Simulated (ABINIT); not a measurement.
## Quick settings and what they miss: Au (Fm-3m, 1 atom in the cell)

Self-consistent single point.

```
Au
1.0
    0.00000     2.06479     2.06479
    2.06479     0.00000     2.06479
    2.06479     2.06479     0.00000
Au
1
Direct
  0.00000   0.00000   0.00000
```

Level of theory: LDA (PW92), norm-conserving pseudopotentials (PseudoDojo nc-sr-04 LDA standard) (plane waves; ABINIT 10.0.3).

Base settings: pseudos = [Au.upf]; ecut = 1034 eV; ixc = 7; occopt = 7; tsmear = 0.05 eV; ngkpt = 11 11 11; nshiftk = 1; shiftk = 0 0 0; potentials = PseudoDojo nc-sr-04 LDA standard; nband = 15; kptopt = 1; nstep = 60.

Tight run (finer mesh or higher cutoff; not a proven limit): ecut: 1034 eV → 1442 eV; ngkpt: 11 11 11 → 15 15 15; tolvrs: 1e-10 → default; toldfe: default → 3.7e-11 Ha. It gave Fermi level (on the code's own zero) 12.18 eV; pressure -10.26 GPa.

Quick runs, as changes from the base:
- A: the base itself
- B: ecut: 1034 eV → 816 eV; ngkpt: 11 11 11 → 2 2 2; shiftk: 0 0 0 → 0.5 0.5 0.5
- C: ecut: 1034 eV → 626 eV; ixc: 7 → -116133; ngkpt: 11 11 11 → 1 1 1; shiftk: 0 0 0 → 0.5 0.5 0.5; potentials: PseudoDojo nc-sr-04 LDA standard → PseudoDojo nc-sr-04 PBEsol standard [PBEsol]
- D: ecut: 1034 eV → 626 eV; ixc: 7 → -116133; tsmear: 0.05 eV → 0.5 eV; ngkpt: 11 11 11 → 6 6 6; shiftk: 0 0 0 → 0.5 0.5 0.5; tolvrs: 1e-10 → default; potentials: PseudoDojo nc-sr-04 LDA standard → PseudoDojo nc-sr-04 PBEsol standard; toldfe: default → 3.7e-06 Ha [PBEsol]

† marks runs with another functional, U, potentials or spin treatment: their distance from the tight run is not a convergence error alone.

The count of work is k-points × plane waves × bands × iterations; it is no time. 

The starting cell comes from a database of computed structures (which also holds hypothetical and non-ambient phases and stackings), without a prior relaxation at this level. Its lattice was rescaled by a random factor within 2.5 % of one. In the base run, with a pressure of about -10 GPa the cell is away from its equilibrium volume at this level.

| run | pressure less tight (GPa) | count of work / tight |
|---|---|---|
| A | 0.03 | 0.25 |
| B | 2.82 | 0.0062 |
| C† | 8.04 | 0.0012 |
| D† | -33.63 | 0.042 |
